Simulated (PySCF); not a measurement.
Gas-phase reaction: Si₂H₆ ⇌ SiH₂ + SiH₄

Computed with PySCF and rigid-rotor harmonic-oscillator thermochemistry at 1 bar. † marks an energy on the PBE0/def2-TZVP geometry and frequencies; other levels use their own. CCSD(T) freezes the core. 6-31G* has spherical d functions here. All species are closed-shell singlets. B3LYP is the form with VWN-RPA correlation. CCSD(T) isn't extrapolated to the basis-set limit; its ΔH°(298 K) is 208.2 kJ in def2-SVP and 219.1 kJ in def2-TZVPP. The harmonic model lacks anharmonicity and excited electronic states, which grow with temperature; levels with a mode under 35 cm⁻¹ are left out. Internal rotation in Si₂H₆ is treated as a harmonic vibration of one conformer, which makes the entropy rough.

| level | ΔE electronic, kJ | ΔH°(298 K), kJ | ΔS°(298 K), J/K | ΔG°(600 K), kJ |
|---|---|---|---|---|
| B3LYP/6-31G* | 225 | 214 | 139 | 132 |
| BLYP/def2-TZVP† | 212 | 201 | 138 | 119 |
| CCSD(T)/def2-TZVPP† | 230 | 219 | 138 | 137 |
| M06-2X/def2-TZVP† | 232 | 220 | 138 | 138 |
| PBE/def2-SVP | 248 | 237 | 137 | 155 |
| PBE0/def2-QZVP† | 252 | 241 | 138 | 159 |
| PBE0/def2-SVP† | 253 | 241 | 138 | 159 |
| r2SCAN/def2-TZVP† | 260 | 249 | 138 | 167 |
| LDA/def2-TZVP† | 277 | 266 | 138 | 184 |
| ωB97M-V/def2-TZVP† | 229 | 218 | 138 | 136 |
| ωB97X-V/def2-TZVP† | 249 | 238 | 138 | 156 |
ΔH° is lowest at BLYP/def2-TZVP† and highest at LDA/def2-TZVP†. No reference value is set beside these.
